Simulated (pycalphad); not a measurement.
An equivalent pycalphad script:

```python
from pycalphad import Database, equilibrium, calculate, variables as v
import numpy as np
db = Database('COST507.tdb')
comps = ['CU', 'AL', 'VA']
phases = ['ALCU_DELTA', 'ALCU_EPSILON', 'ALCU_ETA', 'ALCU_PRIME', 'ALCU_THETA', 'ALCU_ZETA', 'BCC_A2', 'FCC_A1', 'GAMMA_D83', 'GAMMA_H', 'LIQUID']
eq = equilibrium(db, comps, phases, {v.X('AL'): 0.162, v.T: np.arange(1500, 499, -25), v.P: 101325, v.N: 1}, output=['HM', 'SM'])
```

Source of the numbers: pycalphad with the COST 507 light-alloy database (1999); pressure 1 atm. These are 1990s assessments: newer ones move some temperatures and phases. Amounts are mole fractions of atoms. Kinetics are ignored, which matters at the lower temperatures.

Results at three of the temperatures:

```
T = 1325.00 K, P = 101325 Pa, N = 1 mol of atoms
G = -83134 J/mol, H = 29196 J/mol, S = 84.78 J/(mol K)  (SER reference)
chemical potentials (J/mol): Cu -73525, Al -132836
phase             fraction      x(Cu)      x(Al)
LIQUID              1.0000     0.8380     0.1620
```

```
T = 1300.00 K, P = 101325 Pa, N = 1 mol of atoms
G = -81159 J/mol, H = 17234 J/mol, S = 75.69 J/(mol K)  (SER reference)
chemical potentials (J/mol): Cu -72445, Al -126233
phase             fraction      x(Cu)      x(Al)
FCC_A1              1.0000     0.8380     0.1620
```

```
T = 750.00 K, P = 101325 Pa, N = 1 mol of atoms
G = -43581 J/mol, H = 1179 J/mol, S = 59.68 J/(mol K)  (SER reference)
chemical potentials (J/mol): Cu -35669, Al -84506
phase             fraction      x(Cu)      x(Al)
FCC_A1              1.0000     0.8380     0.1620
```

Changes of the phase set, refined by bisection:

```csv
T (K),phases above,phases below
1321.1,liquid,fcc + liquid
1310.3,fcc + liquid,fcc
```

FCC_A1 is fcc.
